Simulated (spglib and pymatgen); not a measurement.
# Tm2GaCo2: a form to analyse

```
CELL_PARAMETERS angstrom
     -2.03457     2.64179     4.05813
      2.03457    -2.64179     4.05813
      2.03457     2.64179    -4.05813
ATOMIC_POSITIONS crystal
  Tm 0.29412 0.79412 0.50000
  Tm 0.70588 0.20588 0.50000
  Ga 0.00000 0.00000 0.00000
  Co 0.71522 0.50000 0.21522
  Co 0.28478 0.50000 0.78478
```

Problem. Give the reciprocal lattice vectors (with 2π) and the volume of the Brillouin zone.

Solution. rows in 1/Å:
```
0.0000  1.1892  0.7741
1.5441  0.0000  0.7741
1.5441  1.1892  0.0000
```

Zone volume 2.843 Å⁻³.

Problem. Reduce the Γ-centred 13×13×13 Monkhorst–Pack mesh by symmetry and time reversal: how many points are left?

Solution. 343 of 2197.

Coordinates from mp-1206838 of the Materials Project (computed, not measured). Analysis: spglib and pymatgen, 0.01 Å.
